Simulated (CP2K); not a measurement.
CP2K 2026.2, DFT, PBE, Gaussian and plane waves, DZVP-MOLOPT bases, GTH-PBE potentials: Te2Mo, atoms displaced (from the phase in space group 187, mp-1025576) (Mo3Te6), 9 atoms. Basis and mesh were picked for this test and aren't claimed converged.

```
Item                                                                          Result
--------------------------------  --------------------------------------------------
cell                                               3.56, 3.56, 31.56 Å; 90, 90, 120°
distance to the nearest atom                                          2.67 to 2.73 Å
task                                                                             scf
basis                             Mo=DZVP-MOLOPT-SR-GTH-q14 Te=DZVP-MOLOPT-SR-GTH-q6
GLOBAL/RUN_TYPE                                                         ENERGY_FORCE
GLOBAL/PRINT_LEVEL                                                               LOW
QS/METHOD                                                                        GPW
QS/EPS_DEFAULT                                                                 1e-12
MGRID/CUTOFF                                                                  400 Ry
MGRID/REL_CUTOFF                                                               50 Ry
SCF/SCF_GUESS                                                                 ATOMIC
SCF/EPS_SCF                                                                    1e-06
SCF/MAX_SCF                                                                      150
SCF/DIAGONALIZATION/ALGORITHM                                               STANDARD
SCF/ADDED_MOS                                                                      9
SCF/SMEAR/METHOD                                                         FERMI_DIRAC
SCF/SMEAR/ELECTRONIC_TEMPERATURE                                             [K] 300
KPOINTS/SCHEME                                                  MONKHORST-PACK 6 6 1
KPOINTS/GAMMA_CENTERED                                                             T
GLOBAL/PREFERRED_DIAG_LIBRARY                                         ELPA (default)
MGRID/NGRIDS                                                             4 (default)
basis functions                                                                  156
```

Settings of this run: SCF/MIXING/METHOD = BROYDEN_MIXING, SCF/MIXING/ALPHA = 0.02, SCF/MIXING/NBUFFER = 8, SCF/MIXING/BETA = 0.5, SCF/MIXING/NMIXING = 2; 2 ranks.

| step | method | convergence | change of energy (Ha) |
|---|---|---|---|
| 1 | NoMix/Diag. | 0.85816720 | -2.55E+02 |
| 2 | Broy./Diag. | 0.01694146 | -5.86E+00 |
| 3 | Broy./Diag. | 0.22412523 | 1.81E+00 |
| 4 | Broy./Diag. | 0.03400212 | 4.74E+00 |
| 5 | Broy./Diag. | 0.02432996 | -1.39E-01 |
| 6 | Broy./Diag. | 0.07962911 | 1.30E+00 |
| 7 | Broy./Diag. | 0.00808675 | -8.38E-01 |
| 8 | Broy./Diag. | 0.01080733 | 1.61E-01 |
| 9 | Broy./Diag. | 0.02008640 | -1.44E-01 |
| 10 | Broy./Diag. | 0.00222073 | 9.35E-02 |
| 11 | Broy./Diag. | 0.00789586 | -8.24E-02 |
| 12 | Broy./Diag. | 0.00062203 | -6.30E-03 |
| 13 | Broy./Diag. | 0.00409491 | -2.19E-02 |
| 14 | Broy./Diag. | 0.00045674 | -5.60E-03 |
| … | … | … | … |
| 22 | Broy./Diag. | 0.00027100 | 8.15E-04 |
| 23 | Broy./Diag. | 0.00010782 | 1.05E-03 |
| 24 | Broy./Diag. | 0.00025643 | 1.36E-04 |
| 25 | Broy./Diag. | 0.00006423 | -1.54E-03 |
| 26 | Broy./Diag. | 0.00026116 | 1.74E-03 |
| 27 | Broy./Diag. | 0.00003674 | 1.90E-03 |
| 28 | Broy./Diag. | 0.00014525 | -4.68E-04 |
| 29 | Broy./Diag. | 0.00000678 | -1.33E-03 |
| … | … | … | … |
| 36 | Broy./Diag. | 0.00002431 | 4.30E-05 |
| 37 | Broy./Diag. | 0.00000381 | -2.15E-04 |
| 38 | Broy./Diag. | 0.00001473 | 1.17E-04 |
| 39 | Broy./Diag. | 0.00000144 | 1.28E-04 |
| 40 | Broy./Diag. | 0.00000839 | -2.66E-05 |
| 41 | Broy./Diag. | 0.00000142 | -5.15E-05 |
| 42 | Broy./Diag. | 0.00000511 | -2.47E-05 |
| 43 | Broy./Diag. | 0.00000056 | 2.43E-06 |

It converged after 43 SCF steps.

**Question.** Which change of one setting makes this cycle converge in far fewer steps?

**Answer.** One answer among several that fit: SCF/MIXING/ALPHA = 0.4 (21 SCF steps) or SCF/MIXING/ALPHA = 0.3 (22 SCF steps), all else kept. The other changes of this size gave: SCF/MIXING/ALPHA = 0.8 (27); SCF/MIXING/ALPHA = 0.05 (37). The first change moves the result by: energy under 0.001 meV/atom, forces (largest component) 0.081 meV/Å. Counts are of single runs.
